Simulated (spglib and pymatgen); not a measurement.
BaCuSn$_{2}$: one structure

This cell was written in a non-standard basis with a shifted origin.

```cif
data_Ba2Cu2Sn4
_chemical_formula_sum 'Ba2 Cu2 Sn4'
_space_group_name_H-M_alt 'P 1'
_space_group_IT_number 1
_cell_length_a 6.74141
_cell_length_b 4.85838
_cell_length_c 11.05130
_cell_angle_alpha 77.302
_cell_angle_beta 97.746
_cell_angle_gamma 43.890
loop_
_space_group_symop_operation_xyz
  'x, y, z'
loop_
_atom_site_label
_atom_site_type_symbol
_atom_site_fract_x
_atom_site_fract_y
_atom_site_fract_z
_atom_site_occupancy
Ba1 Ba 0.24746 0.15313 0.69756 1
Ba2 Ba 0.31334 0.30431 0.26344 1
Cu1 Cu 0.67102 0.51779 0.12112 1
Cu2 Cu 0.88978 0.93965 0.83988 1
Sn1 Sn 0.94400 0.10832 0.39410 1
Sn2 Sn 0.61680 0.34912 0.56690 1
Sn3 Sn 0.03216 0.22608 0.98226 1
Sn4 Sn 0.52864 0.23136 0.97874 1
```

Question: Find the space group, the conventional cell and the occupied Wyckoff positions.

Answer: Orthorhombic, point group mmm, Pearson symbol oS16; the primitive cell holds 8 atoms. Sites, in one of the equivalent choices of origin:

Space group Cmcm (No. 63); a = 4.8584 Å, b = 19.4306 Å, c = 4.6736 Å, α = 90.00°, β = 90.00°, γ = 90.00°

```tsv
atom	site	symmetry	x	y	z
Ba	4c	m2m	0.0000	0.6085	0.2500
Cu	4c	m2m	0.0000	0.1797	0.7500
Sn	4c	m2m	0.0000	0.0432	0.7500
Sn	4c	m2m	0.0000	0.2491	0.2500
```

Coordinates from mp-5792 of the Materials Project (computed, not measured). By spglib and pymatgen, symprec 0.01 Å.
